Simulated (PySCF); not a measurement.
Bonds broken one at a time in the series SiH2(OH)-X. All species are isolated molecules in the gas phase. One relaxed conformer stands for each flexible species; it need not be the lowest. Strings in code marks are SMILES.

All values below come from PBE-D3(BJ)/def2-TZVP // PBE0-D4/def2-TZVP (PySCF). 

```csv
species,highest occupied spin orbital (eV)
"whole molecule (`CC[SiH2]O` (C–C–Si–O torsion -58°, C–Si–O–H torsion -73°))",–
radical fragment (`F[SiH2]`),?
whole molecule (`O[SiH2]Cl` (H–O–Si–Cl torsion 61°)),–
radical fragment (`[O][SiH2]O` (O–Si–O–H torsion 179°)),-7.25
radical fragment (`[CH]=O`),-4.82
"whole molecule (`CC(=O)[SiH2]O` (O–C–Si–O torsion 0°, C–Si–O–H torsion 0°))",–
radical fragment (`C[C]=O`),-4.22
radical fragment (`O=[C]O` (O–C–O–H torsion 0°)),-5.55
```

**Question.** What belongs in the gaps?

**Answer.** 
- radical fragment (`F[SiH2]`), highest occupied spin orbital (eV): -5.35
